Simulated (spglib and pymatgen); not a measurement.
Space group P6₃/mmc (No. 194); a = b = 7.493 Å, c = 5.859 Å, α = β = 90.00°, γ = 120.00°

```tsv
atom	site	symmetry	x	y	z
Nd	6h	mm2	0.1668	0.3336	0.2500
Sm	2d	-6m2	0.6667	0.3333	0.2500
```

Question: Describe the stacking of atomic layers parallel to (110) and the surface mesh of an ideal cut.

Answer: Surface mesh 5.859 Å × 12.979 Å, angle 90.0°, area 76.04 Å². The stacking repeats (up to a lateral shift) every 3.747 Å. Layers (atoms within 0.1 Å grouped), per mesh:

| layer | height (Å) | atoms | gap to next (Å) |
|---|---|---|---|
| 1 | 0.00 | Sm2 Nd2 | 1.87 |
| 2 | 1.87 | Nd4 | 1.87 |

Coordinates from mp-1186281 of the Materials Project (computed, not measured). (spglib and pymatgen; tolerance 0.01 Å.)
